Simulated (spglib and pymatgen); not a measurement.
Ti3CoS6 in R-3

```cif
data_Co3S18Ti9
_chemical_formula_sum 'Ti9 Co3 S18'
_space_group_name_H-M_alt 'R-3 :H'
_space_group_IT_number 148
_space_group_name_Hall '-R 3'
_cell_length_a 5.90380
_cell_length_b 5.90380
_cell_length_c 17.06660
_cell_angle_alpha 90.000
_cell_angle_beta 90.000
_cell_angle_gamma 120.000
loop_
_atom_site_label
_atom_site_type_symbol
_atom_site_symmetry_multiplicity
_atom_site_Wyckoff_symbol
_atom_site_fract_x
_atom_site_fract_y
_atom_site_fract_z
_atom_site_occupancy
Ti1 Ti 3 b 0.00000 0.00000 0.50000 1
Ti2 Ti 6 c 0.00000 0.00000 0.16897 1
Co1 Co 3 a 0.00000 0.00000 0.00000 1
S1 S 18 f 0.00195 0.33159 0.08245 1
```

Task: Which tensor components does the point group allow?

Result: 
| Quantity | Result |
|---|---|
| Point group | -3 |
| Centre of inversion | yes |
| Chiral (Sohncke) group | no |
| Spontaneous polarisation | forbidden |
| Dielectric tensor | 2 independent; non-zero ε11, ε22, ε33 |
| Piezoelectric tensor | all zero |
| Elastic tensor | 7 independent; non-zero C11, C12, C13, C14, C15, C22, C23, C24, C25, C33, C44, C46, C55, C56, C66 |

(Cartesian frame: a along x, b in the xy plane; Voigt indices.)

Coordinates from mp-1217185 of the Materials Project (computed, not measured). Worked out with spglib and pymatgen to 0.01 Å.
